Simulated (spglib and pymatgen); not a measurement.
Space group Pnma (No. 62); a = 20.459 Å, b = 4.007 Å, c = 11.378 Å, α = β = γ = 90.00°

```tsv
atom	site	symmetry	x	y	z
Sb	4c	.m.	0.3686	0.2500	0.3788
Sb	4c	.m.	0.0268	0.7500	0.2029
Pb	4c	.m.	0.2069	0.2500	0.1688
Pb	4c	.m.	0.0955	0.2500	0.4988
S	4c	.m.	0.2674	0.2500	0.4922
S	4c	.m.	0.1297	0.7500	0.3148
S	4c	.m.	0.1688	0.2500	0.7487
S	4c	.m.	0.4796	0.2500	0.1384
S	4c	.m.	0.0764	0.2500	0.0681
```

Primitive lattice vectors (Å):
```
20.4587   0.0000   0.0000
 0.0000   4.0070   0.0000
 0.0000   0.0000  11.3782
```

### Question
Compute the reciprocal basis b1, b2, b3 (a_i·b_j = 2π δ_ij).

### Answer
rows in 1/Å:
```
0.3071  0.0000  0.0000
0.0000  1.5680  0.0000
0.0000  0.0000  0.5522
```

Zone volume 0.2659 Å⁻³.

### Question
Reduce the Γ-centred 4×12×4 Monkhorst–Pack mesh by symmetry and time reversal: how many points are left?

### Answer
63 of 192.

Structure: Materials Project mp-504814, relaxed with DFT. Worked out with spglib and pymatgen to 0.01 Å.
